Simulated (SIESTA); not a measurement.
A self-consistent single point of SnO (P4/nmm, 4 atoms in the cell) with SIESTA.

Method of the run: GGA PBE with spin-orbit coupling, numerical atomic orbitals DZP, PseudoDojo PBE fully relativistic norm-conserving potentials (rewritten from UPF to PSML) run with SIESTA 5.4.2.

```
SnO
1.0
    3.81370     0.00000     0.00000
    0.00000     3.81370     0.00000
    0.00000     0.00000     4.88691
Sn O
2 2
Direct
  0.00000   0.50000   0.23537
  0.50000   0.00000   0.76463
  0.50000   0.50000   0.00000
  0.00000   0.00000   0.00000
```

Reference input (self-consistent single point, DFT, GGA PBE, numerical atomic orbitals DZP, PseudoDojo PBE standard norm-conserving potentials (rewritten from UPF to PSML)): XC.functional = GGA; XC.authors = PBE; potentials = PseudoDojo PBE standard; PAO.BasisSize = DZP; PAO.EnergyShift = 0.01 Ry; MeshCutoff = 300 Ry; kgrid.MonkhorstPack = 5 5 4; OccupationFunction = FD; ElectronicTemperature = 0.01 eV; MaxSCFIterations = 150; SCF.Mixer.Method = Pulay; SCF.Mixer.Weight = 0.25. This run's input differs from it in these lines:

```diff
@@ -1,2 +1,2 @@
-# files in the folder: Sn.psml O.psml (PseudoDojo PBE standard)
+# files in the folder: Sn.psml O.psml (PseudoDojo PBE fully relativistic)
 SystemName  SnO
@@ -36,2 +36,9 @@
 ElectronicTemperature        0.01 eV
+Spin                         spin-orbit
+%block DM.InitSpin
+  1 0.00 0.00 0.00
+  2 0.00 0.00 0.00
+  3 0.00 0.00 0.00
+  4 0.00 0.00 0.00
+%endblock DM.InitSpin
```

The program printed (abridged):

```
        iscf     Eharris(eV)        E_KS(eV)     FreeEng(eV)     dDmax    Ef(eV) dHmax(eV)
   scf:    1    -5176.834228    -5182.631291    -5182.631291  0.302820 -3.537480  8.734114
     spin moment: {S} , |S| = {    0.00000    0.00000    0.00000 }     0.00000
   scf:    2    -5187.907173    -5186.306313    -5186.306313  0.052922 -3.275386  2.195609
     spin moment: {S} , |S| = {    0.00000   -0.00000    0.00000 }     0.00000
   scf:    3    -5186.605417    -5186.477447    -5186.477447  0.027962 -3.267736  1.273542
     spin moment: {S} , |S| = {    0.00000    0.00000    0.00000 }     0.00000
   [... lines left out ...]
     spin moment: {S} , |S| = {   -0.00000    0.00000   -0.00000 }     0.00000
   scf:    7    -5186.541830    -5186.541646    -5186.541646  0.003448 -3.335860  0.007804
     spin moment: {S} , |S| = {   -0.00000    0.00000   -0.00000 }     0.00000
   scf:    8    -5186.541677    -5186.541649    -5186.541649  0.000090 -3.337137  0.001670
     spin moment: {S} , |S| = {   -0.00000   -0.00000   -0.00000 }     0.00000
   scf:    9    -5186.541658    -5186.541649    -5186.541649  0.000051 -3.337782  0.000107
     spin moment: {S} , |S| = {    0.00000    0.00000    0.00000 }     0.00000
SCF Convergence by DM+H criterion
max |DM_out - DM_in|         :     0.0000513148
max |H_out - H_in|      (eV) :     0.0001068179
SCF cycle converged after 9 iterations

Using DM_out to compute the final energy and forces

siesta: E_KS(eV) =            -5186.5416

siesta: E_KS - E_eggbox =     -5186.5416

siesta: Atomic forces (eV/Ang):
     1   -0.000000    0.000000    0.805393
     2    0.000000    0.000000   -0.805392
     3    0.000000   -0.000000   -0.000000
     4   -0.000000   -0.000000   -0.000000
   Tot   -0.000000    0.000000    0.000000
   Max    0.805393
   Res    0.328800    sqrt( Sum f_i^2 / 3N )
   Max    0.805393    constrained

Stress tensor Voigt[x,y,z,yz,xz,xy] (kbar):      -57.15      -57.15      -40.32        0.00        0.00        0.00
(Free)E + p*V (eV/cell)    -5184.2551
   [... lines left out ...]
siesta: FreeEng =     -5186.541649
siesta: Cell volume =         71.076723 Ang**3
siesta:          51.54295057         67.19504778  kBar
   [... lines left out ...]
     1     0.548592   13.451408    0.000000   -0.000000    0.000000   -0.000000  Sn
     2     0.548592   13.451408    0.000000    0.000000   -0.000000    0.000000  Sn
     3    -0.548592    6.548592    0.000000   -0.000000    0.000000    0.000000  O
     4    -0.548592    6.548592    0.000000   -0.000000    0.000000    0.000000  O
 Total     0.000000                0.000000    0.000000    0.000000    0.000000
```

The run converged in 9 iterations. Against the reference run the pressure moves little (5.14 to 5.15 GPa), the largest force goes from 0.793 to 0.805 eV/Å and the gap on the mesh hardly changes (0.569 to 0.561 eV).

The starting cell comes from a database of computed structures (which also holds hypothetical and non-ambient phases and stackings), without a prior relaxation at this level. Values carry the incompleteness of an atom-centred basis. With a pressure of about 5 GPa the cell is away from its equilibrium volume at this level.

Cost on one core of a shared machine: roughly 60 s.
